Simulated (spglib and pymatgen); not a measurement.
```cif
data_Ag8S4
_chemical_formula_sum 'Ag8 S4'
_space_group_name_H-M_alt 'P21/c'
_space_group_IT_number 14
_space_group_name_Hall '-P 2ybc'
_cell_length_a 4.36114
_cell_length_b 7.40179
_cell_length_c 8.14958
_cell_angle_alpha 90.000
_cell_angle_beta 110.389
_cell_angle_gamma 90.000
loop_
_atom_site_label
_atom_site_type_symbol
_atom_site_symmetry_multiplicity
_atom_site_Wyckoff_symbol
_atom_site_fract_x
_atom_site_fract_y
_atom_site_fract_z
_atom_site_occupancy
Ag1 Ag 4 e 0.52254 0.00881 0.29359 1
Ag2 Ag 4 e 0.14467 0.30697 0.44291 1
S1 S 4 e 0.73969 0.23666 0.14054 1
```

How many optical modes are there at Γ, of which symmetry, and which show in IR and Raman spectra?

Point group 2/m, 12 atoms in the primitive cell, 36 modes. Γ = 9Ag + 9Bg + 9Au + 9Bu. Acoustic: Au + 2Bu. IR active: 8Au + 7Bu. Raman active: 9Ag + 9Bg. Silent: none. (Labels as in phonopy's character tables, standard setting.)

The structure is the DFT-relaxed one (GGA, GGA+U or r2SCAN) of Materials Project entry mp-610517. (spglib and pymatgen; tolerance 0.01 Å.)
